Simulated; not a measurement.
Troubleshooting the program: a failed run on Mg2Sn (Pn-3m, 6 atoms in the cell). The aim is a self-consistent single point with DFT, PBE, plane waves, default PAW files.

Cell that was meant: a = 7.0534 Å, b = 7.0534 Å, c = 7.0534 Å, α = 90.00°, β = 90.00°, γ = 90.00°.

Part of the input:

Input for the program:
```yaml
    - { symbol: Sn, position_ang: [0.000000, 0.000000, 0.000000] }
    - { symbol: Sn, position_ang: [3.526721, 3.526721, 3.526721] }
basis:
  ecutwfc: 65.0
kpoints:
  mp_grid: { grid: [5, 5, 5] }
hamiltonian:
```

Output, abridged:

```
SCF iter   1: F=—  HF=-18057.727221 eV  |F-HF|=—  |Δ(HF+E_count)|=         —  Δρ=9.31e-1  dr2=2.30e3  ethr=1.77e-3  ⟨swp⟩=7.3  Hψ=2035  notcnv=0
all-band conjugate gradients solve this SCF's bands
preconditioner: auto → LDOS
SCF iter   2: F=—  HF=-16804.527413 eV  |F-HF|=—  |Δ(HF+E_count)|=    1.25e3  S|Δr|=    0.00e0  Δρ=2.78e-1  dr2=4.30e2  ethr=1.77e-3  ⟨swp⟩=9.0  Hψ=2951  notcnv=0  defer=11
   [... lines left out ...]
SCF iter  12: F=—  HF=-16555.637703 eV  |F-HF|=—  |Δ(HF+E_count)|=   7.34e-7  S|Δr|=    0.00e0  Δρ=7.67e-5  dr2=9.74e-6  ethr=2.64e-8  ⟨swp⟩=2.6  Hψ=640  notcnv=0  defer=12
SCF iter  13: F=—  HF=-16555.637701 eV  |F-HF|=—  |Δ(HF+E_count)|=   1.46e-6  S|Δr|=    0.00e0  Δρ=3.58e-5  dr2=2.13e-6  ethr=1.43e-8  ⟨swp⟩=1.0  Hψ=399  notcnv=0  defer=12
SCF iter  14: F=-16555.637701 eV  HF=-16555.637701 eV  |F-HF|=1.41e-8  |Δ(HF+E_count)|=   3.99e-7  S|Δr|=    0.00e0  Δρ=5.95e-6  dr2=5.79e-8  ethr=1.47e-10  ⟨swp⟩=12.0  Hψ=1924  notcnv=0
Error: refused after 14 iterations: one_centre_occupation = 2.39e0 (threshold 2.00e0); read on the Mg atom at site 3 (counted from 0), in its partial waves of l = 1. The loop had accepted its state. The figure is how many electrons the atom's PAW partial-wave expansion lays in one spin orbital inside its sphere. Of a state that the partial waves describe, at an atom whose sphere does not reach far into another's, it is at most what a level can hold: about one, and more with the corrected tetrahedra; the threshold leaves room over one. Most likely the run has filled a ghost state, a level that the dataset's projectors bind and the atom lacks (a dataset that is sound under one [...]
```

**Question.** Diagnose the run.

**Answer.** The fault is a basis or grid far too coarse for these potentials. Far below the cutoff that the potentials were made for, the basis cannot represent the orbitals near the nuclei, and energies, forces and above all the stress go wrong. To fix it, restore the cutoff that the potentials need and check convergence. The run ended without a result after 14 iterations.

The sound input it was made from differs as follows (other fixes are possible):
```diff
-  ecutwfc: 65.0
+  ecutwfc: 420.0
```

With that input, the run converged in 15 iterations: free energy E − TS (on the zero of these files) -19740.2894 eV; top of the valence band (on the code's own zero) 0.80 eV; gap on the k-point mesh 0.00 eV; pressure -2.97 GPa (DFT, PBE, plane waves, default PAW files).

On the sound input: the starting cell was generated: these elements placed on a structure prototype, without a prior relaxation; it need not be a known phase or ordering of this composition. The program's pressure includes its estimate of the finite-basis (Pulay) stress.
